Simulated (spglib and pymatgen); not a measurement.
## Na4Si2PbSe6: a form to analyse

The cell below is in an arbitrary setting: basis, origin, orientation and order of atoms are not standard.

```xyz
13
Lattice="0.3690 4.1518 -5.7879 7.6878 7.2401 -4.5830 1.1214 -2.9261 -6.4073" Properties=species:S:1:pos:R:3 pbc="T T T"
Na     1.4048     1.8078    -2.3732
Na     6.3159     4.3814   -12.0126
Na     1.9266     2.2369    -6.6423
Na     2.4105     2.6350   -10.6025
Pb     5.8247     3.9774    -7.9932
Se     4.0608     5.3664   -10.1301
Se     3.5716     4.6601    -5.9283
Se     7.3276    10.0705    -9.2581
Se     4.2377     1.3542    -8.5868
Se     7.4441     6.6273    -7.6649
Se     7.9051     7.0010   -11.4137
Si     4.1645     3.4457    -4.0582
Si     6.8544     7.8390    -9.5382
```

Question: Find the space group, the conventional cell and the occupied Wyckoff positions.

Answer: Monoclinic, point group 2, Pearson symbol mS26; the primitive cell holds 13 atoms. Sites, in one of the equivalent choices of origin:

Space group C2 (No. 5); a = 7.1447 Å, b = 12.3469 Å, c = 8.0346 Å, α = γ = 90.00°, β = 107.33°

```csv
atom,site,symmetry,x,y,z
Na,2a,2,0.0000,0.4998,0.0000
Na,2a,2,0.0000,0.8250,0.0000
Na,2a,2,0.0000,0.1751,0.0000
Na,2b,2,0.5000,0.1649,0.5000
Si,4c,1,0.0499,0.0000,0.6534
Pb,2b,2,0.5000,0.8353,0.5000
Se,4c,1,0.2248,0.0002,0.2537
Se,4c,1,0.2650,0.3462,0.2537
Se,4c,1,0.2355,0.1536,0.7466
```

The structure is the DFT-relaxed one (GGA, GGA+U or r2SCAN) of Materials Project entry mp-1221146. (spglib and pymatgen; tolerance 0.01 Å.)
